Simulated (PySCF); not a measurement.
Gas-phase reaction: SF6 = SF3 + 3 F

Computed with PySCF and rigid-rotor harmonic-oscillator thermochemistry at 1 bar. 'Table' is the NASA 1993 thermochemical table (part measured, part estimated). After a fit of one offset per element over all species, the range-separated, M06-2X, PBE0/def2-QZVP and CCSD(T)/def2-TZVPP enthalpies, where run, lie to one side of the table for SF3 (+47 kJ/mol): a fault of the table's entry, another state or a shared error of the levels is possible; this was not checked at source. 6-31G* has spherical d functions here. Open shells (unrestricted): SF3 (multiplicity 2), F (multiplicity 2); the rest are closed-shell singlets. Spin-orbit splitting is ignored; it lowers the true energy and changes the entropy of F. The table's entry may be an old estimate for SF3 (not checked at source).

HF/6-31G* gives ΔH°(298 K) = 498.7 kJ.

Problem. What does PBE0/def2-TZVP give, and where does the table lie?

Solution. PBE0/def2-TZVP: 975.5 kJ. Table: 955.6 kJ.
